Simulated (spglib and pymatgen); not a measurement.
Ga$_{3}$Pt$_{5}$ in Cmmm

Space group Cmmm (No. 65); a = 7.5097 Å, b = 8.0055 Å, c = 3.9646 Å, α = 90.00°, β = 90.00°, γ = 90.00°

```tsv
atom	site	symmetry	x	y	z
Ga	2a	mmm	0.0000	0.0000	0.0000
Ga	4j	m2m	0.5000	0.2138	0.5000
Pt	2b	mmm	0.0000	0.5000	0.0000
Pt	4e	..2/m	0.2500	0.2500	0.0000
Pt	4h	2mm	0.2938	0.5000	0.5000
```

In the conventional cell, repeated periodically, the Pt atom at (0.2500, 0.2500, 0.0000) of the first cell is replaced by Sc; no atom relaxes.

Task: Which space group has the crystal after this change?

Result: Monoclinic, point group 2/m (order 4, from 8), Pearson symbol mP16. Sites in one of the equivalent settings:

Space group P2/m (No. 10); a = 7.510 Å, b = 3.965 Å, c = 8.006 Å, α = 90.00°, β = 90.00°, γ = 90.00°

```
atom  site  symmetry       x       y       z
----  ----  --------  ------  ------  ------
Ga      2m         m  0.2500  0.0000  0.2500
Ga      2n         m  0.2500  0.5000  0.5362
Ga      2n         m  0.7500  0.5000  0.0362
Pt      2m         m  0.2500  0.0000  0.7500
Sc      1a       2/m  0.0000  0.0000  0.0000
Pt      1c       2/m  0.0000  0.0000  0.5000
Pt      2n         m  0.0438  0.5000  0.2500
Pt      2n         m  0.4562  0.5000  0.2500
Pt      1g       2/m  0.5000  0.0000  0.5000
Pt      1d       2/m  0.5000  0.0000  0.0000
```

Structure: Materials Project mp-30663, relaxed with DFT. By spglib and pymatgen, symprec 0.01 Å.
